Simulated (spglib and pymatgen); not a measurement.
Space group Pbam (No. 55); a = 6.981 Å, b = 28.779 Å, c = 2.778 Å, α = β = γ = 90.00°

| atom | site | symmetry | x | y | z |
|---|---|---|---|---|---|
| Zn | 4h | ..m | 0.3762 | 0.4286 | 0.5000 |
| Zn | 4h | ..m | 0.3621 | 0.2839 | 0.5000 |
| Zn | 4h | ..m | 0.3170 | 0.0078 | 0.5000 |
| Zn | 4h | ..m | 0.1316 | 0.3568 | 0.5000 |
| Zn | 4h | ..m | 0.2544 | 0.1008 | 0.5000 |
| Zn | 4h | ..m | 0.2304 | 0.1992 | 0.5000 |
| Pt | 4g | ..m | 0.0372 | 0.4326 | 0.0000 |
| Pt | 4g | ..m | 0.0408 | 0.2810 | 0.0000 |
| Pt | 4g | ..m | 0.4956 | 0.3558 | 0.0000 |
| Pt | 2a | ..2/m | 0.0000 | 0.0000 | 0.0000 |

Q: Generate every atomic position in the conventional cell.

A: 38 atoms, in fractional coordinates:

| atom | x | y | z |
|---|---|---|---|
| Zn | 0.1238 | 0.9286 | 0.5000 |
| Zn | 0.3762 | 0.4286 | 0.5000 |
| Zn | 0.6238 | 0.5714 | 0.5000 |
| Zn | 0.8762 | 0.0714 | 0.5000 |
| Zn | 0.1379 | 0.7839 | 0.5000 |
| Zn | 0.3621 | 0.2839 | 0.5000 |
| Zn | 0.6379 | 0.7161 | 0.5000 |
| Zn | 0.8621 | 0.2161 | 0.5000 |
| Zn | 0.1830 | 0.5078 | 0.5000 |
| Zn | 0.3170 | 0.0078 | 0.5000 |
| Zn | 0.6830 | 0.9922 | 0.5000 |
| Zn | 0.8170 | 0.4922 | 0.5000 |
| Zn | 0.1316 | 0.3568 | 0.5000 |
| Zn | 0.3684 | 0.8568 | 0.5000 |
| Zn | 0.6316 | 0.1432 | 0.5000 |
| Zn | 0.8684 | 0.6432 | 0.5000 |
| Zn | 0.2456 | 0.6008 | 0.5000 |
| Zn | 0.2544 | 0.1008 | 0.5000 |
| Zn | 0.7456 | 0.8992 | 0.5000 |
| Zn | 0.7544 | 0.3992 | 0.5000 |
| Zn | 0.2304 | 0.1992 | 0.5000 |
| Zn | 0.2696 | 0.6992 | 0.5000 |
| Zn | 0.7304 | 0.3008 | 0.5000 |
| Zn | 0.7696 | 0.8008 | 0.5000 |
| Pt | 0.0372 | 0.4326 | 0.0000 |
| Pt | 0.4628 | 0.9326 | 0.0000 |
| Pt | 0.5372 | 0.0674 | 0.0000 |
| Pt | 0.9628 | 0.5674 | 0.0000 |
| Pt | 0.0408 | 0.2810 | 0.0000 |
| Pt | 0.4592 | 0.7810 | 0.0000 |
| Pt | 0.5408 | 0.2190 | 0.0000 |
| Pt | 0.9592 | 0.7190 | 0.0000 |
| Pt | 0.0044 | 0.8558 | 0.0000 |
| Pt | 0.4956 | 0.3558 | 0.0000 |
| Pt | 0.5044 | 0.6442 | 0.0000 |
| Pt | 0.9956 | 0.1442 | 0.0000 |
| Pt | 0.0000 | 0.0000 | 0.0000 |
| Pt | 0.5000 | 0.5000 | 0.0000 |

Structure: Materials Project mp-30857, relaxed with DFT. (spglib and pymatgen; tolerance 0.01 Å.)
